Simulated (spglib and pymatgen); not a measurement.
## KNaPrNbO5 in P4/nmm

Space group P4/nmm, origin choice 1 (No. 129); a = 5.7678 Å, b = 5.7678 Å, c = 8.2872 Å, α = 90.00°, β = 90.00°, γ = 90.00°

```tsv
atom	site	symmetry	x	y	z
K	2a	-4m2	0.0000	0.0000	0.0000
Na	2c	4mm	0.0000	0.5000	0.2408
Pr	2b	-4m2	0.5000	0.5000	0.5000
Nb	2c	4mm	0.5000	0.0000	0.2546
O	8j	..m	0.2685	0.2315	0.3264
O	2c	4mm	0.5000	0.0000	0.0305
```

**Question.** Decompose the zone-centre vibrations into irreducible representations and say which are IR or Raman active.

**Answer.** Point group 4/mmm, 18 atoms in the primitive cell, 54 modes. Γ = 5A1g + A2g + 3B1g + 2B2g + 8Eg + A1u + 7A2u + 2B1u + B2u + 8Eu. Acoustic: A2u + Eu. IR active: 6A2u + 7Eu. Raman active: 5A1g + 3B1g + 2B2g + 8Eg. Silent: A2g + A1u + 2B1u + B2u. (Labels as in phonopy's character tables, standard setting.)

Structure: Materials Project mp-558317, relaxed with DFT. (spglib and pymatgen; tolerance 0.01 Å.)
